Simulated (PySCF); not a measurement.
All values below come from PBE-D3(BJ)/def2-TZVP // B3LYP-D3(BJ)/def2-TZVP run with PySCF. Isolated molecules, 0 K electronic values unless said otherwise. One relaxed conformer stands for a flexible species; it need not be the lowest. 

Reference species (SMILES): `C[C][SiH3]` (lower triplet) (neutral, multiplicity 3).

```json
{
  "highest_occupied_spin_orbital": "-5.00 eV"
}
```

Changed species: `B[C]C` (excited triplet) (X = boryl, multiplicity 3; the reference has X = silyl, multiplicity 3).

Give the shifts of the highest occupied spin orbital.

the highest occupied spin orbital rises by 0.06 eV, to -4.94 eV.
